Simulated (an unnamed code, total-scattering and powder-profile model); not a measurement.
# What differs between two samples of CdFe₂Bi₂?

Space group I4/mmm (no. 139), a = 3.4724 Å, c = 19.3347 Å.

| site | atom | x | y | z |
| --- | --- | --- | --- | --- |
| 4e | Bi | 1/2 | 1/2 | 0.1369 |
| 2a | Cd | 0 | 0 | 0 |
| 4d | Fe | 0 | 1/2 | 1/4 |

The structure is made up (other elements in a known structure type) and was relaxed with DFT (PBE) in that symmetry; it need not be stable.

Simulated profile: kinematic lines, pseudo-Voigt shape with a Gaussian part from the instrument and a Lorentzian part 0.9λ/(D cos θ) + 4ε tan θ from the sample; no absorption or asymmetry.

Set-up: Mo Kα1+Kα2 X-rays, λ = 0.709319 Å (Kα1); 2° to 35° in steps of 0.02°; instrument width H² = U tan²θ + V tan θ + W with U = 0.00725, V = -0.0061, W = 0.00883 deg²; strongest peak 30000 counts, Poisson noise, background 5 % of it at low angle.

Reference scan (large, strain-free, randomly oriented crystallites), peaks as picked:

```tsv
2θ (°)	height	FWHM (°)
4.213	10.0	0.102
8.429	9.3	0.114
11.924	15.0	0.129
12.648	4.1	0.138
13.332	100.0	0.139
15.783	23.4	0.148
16.614	21.2	0.156
16.879	20.0	0.102
17.145	6.8	0.088
18.648	29.0	0.111
18.756	14.9	0.030
18.887	14.5	0.063
18.997	7.3	0.031
20.924	22.2	0.098
21.056	11.0	0.053
23.573	19.0	0.094
23.744	17.1	0.088
23.913	5.5	0.061
25.070	2.4	0.090
25.228	1.2	0.069
26.141	18.8	0.091
26.303	9.6	0.068
26.492	3.4	0.083
26.658	1.6	0.073
```

Second sample, same set-up:

```
2θ (°)  height  FWHM (°)
 4.208     7.8     0.338
 8.433     8.3     0.333
11.941    16.0     0.274
13.346   100.0     0.360
15.806    25.2     0.289
16.841    30.7     0.680
18.710    35.4     0.508
20.957    23.0     0.402
23.669    24.4     0.490
25.112     3.5     0.265
26.175    18.7     0.352
27.198    25.3     0.452
28.521     8.9     0.244
29.161    14.7     0.409
30.453     8.7     0.390
31.860     2.9     0.408
33.622     6.2     0.155
34.287    10.7     0.483
```

Picked widths are read at half the prominence, so those of peaks with close neighbours or at the end of the range are artefacts.

With this source every line has a Kα2 partner of half the height 0.693° tan θ higher; where the pair is resolved both are picked and the widths read narrow. Widths of the Kα1 components of isolated lines, as a doublet fit would give them without noise (reference, second sample): 002 0.093° and 0.332°, 004 0.092° and 0.332°, 103 0.091° and 0.333°, 204 0.088° and 0.337°.

**Question.** What is different about the second sample, and by how much?

The peaks are wider. Take the Kα1 widths H, against H₀ of the reference:

| hkl | 2θ (°) | H (°) | H₀ (°) | β cos θ (10⁻³) | 4 sin θ |
| --- | --- | --- | --- | --- | --- |
| 002 | 4.20 | 0.332 | 0.093 | 5.342 | 0.147 |
| 004 | 8.42 | 0.332 | 0.092 | 5.341 | 0.293 |
| 103 | 13.32 | 0.333 | 0.091 | 5.340 | 0.464 |
| 204 | 25.07 | 0.337 | 0.088 | 5.338 | 0.868 |

With β = H − H₀²/H in radians, a Williamson–Hall line β cos θ = 0.9λ/D + 4ε sin θ has intercept 5.342×10⁻³ and slope -0.005×10⁻³, so D ≈ 12 nm and no strain shows.

The simulation used crystallites of 12 nm.

Cost of the run (unnamed code, cell relaxation, PBE, spin-polarised, CdFe2Bi2, 5 atoms, k-mesh 9×9×9, cutoff 420 eV): 5.4 min of wall time on 4 threads of Arm Neoverse V2, shared host.

[Logs are printed without paths, hosts, clocks, repeated set-up lines and the standing remarks that a program may print on its own settings, such as how far it seeks lower states.]

[A formula made up here can match a known compound.]
